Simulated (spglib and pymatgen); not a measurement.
Simulated powder pattern, Fe Kα, λ = 1.93735 Å (kinematic, ideal powder, no thermal factors, no anomalous dispersion; the 14 strongest lines at most, above 1 %, up to 2θ = 90°):

| 2θ (°) | I/Imax (%) |
|---|---|
| 36.60 | 48 |
| 36.81 | 100 |
| 37.08 | 49 |
| 37.10 | 98 |
| 53.08 | 53 |
| 53.44 | 25 |
| 65.83 | 20 |
| 66.13 | 11 |
| 66.42 | 21 |
| 66.65 | 18 |
| 66.83 | 20 |
| 66.85 | 20 |
| 78.31 | 16 |
| 79.04 | 16 |

Task: Which structure gives this pattern?
A) Ba2TaTlO6, Fm-3m (No. 225), a = b = c = 8.5297 Å, α = β = γ = 90.00°
B) Ba2TaBiO6, Fm-3m (No. 225), a = b = c = 8.6870 Å, α = β = γ = 90.00°
C) Ba2LaTaO6, C2/m (No. 12), a = 10.5441 Å, b = 6.0937 Å, c = 6.1706 Å, α = γ = 90.00°, β = 125.19°

Result: C, Ba2LaTaO6, C2/m (No. 12), a = 10.5441 Å, b = 6.0937 Å, c = 6.1706 Å, α = γ = 90.00°, β = 125.19°

Other candidates: Ba2TaBiO6, DFT-relaxed, Materials Project mp-552200; Ba2TaTlO6, DFT-relaxed, Materials Project mp-1205650.

Coordinates from mp-13055 of the Materials Project (computed, not measured). Worked out with spglib and pymatgen to 0.01 Å.
